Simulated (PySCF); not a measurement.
C$_{2}$H$_{3}$O$_{2}$ (SMILES O=CC=[OH+]), charge +1, singlet, geometry from GFN2-xTB. Base run: MP2/def2-SVP run with PySCF.

Here is a job for PySCF.
```python
from pyscf import gto, scf, mp

mol = gto.M(
    atom='''
C    -0.04396386    0.69544035    0.00935354
C    -0.06464198   -0.82995851   -0.02787455
O     0.95492356    1.40616129    0.09362745
H    -1.02152515    1.20407087   -0.04387263
O    -1.09460501   -1.41727701   -0.09392788
H     0.92972043   -1.30803517    0.01232143
H     1.86089146    0.99999905    0.14508080
''',
    basis='def2-svp',
    charge=1,
    verbose=5,
)

mf = scf.RHF(mol)
mf.kernel()

pt = mp.MP2(mf, frozen=4)
pt.kernel()
print('E(MP2) = %.10f' % pt.e_tot)
```

Each row names what was changed in the base input (with any setting that the change needs).

```
change               basis functions      E (Eh)  MP2 correlation (Eh)  SCF-reference HOMO (eV)  SCF-reference HOMO-LUMO gap (eV)
-------------------  ---------------  ----------  --------------------  -----------------------  --------------------------------
base                              71  -227.29557              -0.60628                   -18.99                             12.82
basis = STO-3G                    23  -224.15051              -0.22040                   -17.18                             13.34
basis = pcseg-0                   42  -226.56666              -0.42362                   -19.23                             12.62
basis = 3-21G                     42  -225.99371              -0.41569                   -18.90                             12.67
basis = def2-SV(P)                62  -227.26072              -0.58971                   -19.04                             12.84
basis = 6-31G*                    62  -227.43873              -0.57837                   -18.88                             12.85
basis = pcseg-1                   71  -227.40799              -0.60896                   -19.03                             12.77
basis = cc-pVDZ                   71  -227.49480              -0.60707                   -18.82                             12.81
basis = 6-31G**                   71  -227.46436              -0.59290                   -18.86                             12.84
basis = 6-31+G*                   78  -227.44763              -0.58336                   -18.95                             12.78
basis = aug-pcseg-1              119  -227.44542              -0.62359                   -18.88                             12.78
basis = aug-cc-pVDZ              119  -227.53374              -0.63212                   -18.85                             12.75
basis = def2-TZVP                142  -227.70528              -0.74303                   -18.88                             12.80
```

Totals compare only among sets that treat the same electrons; sets with core potentials leave the core out.
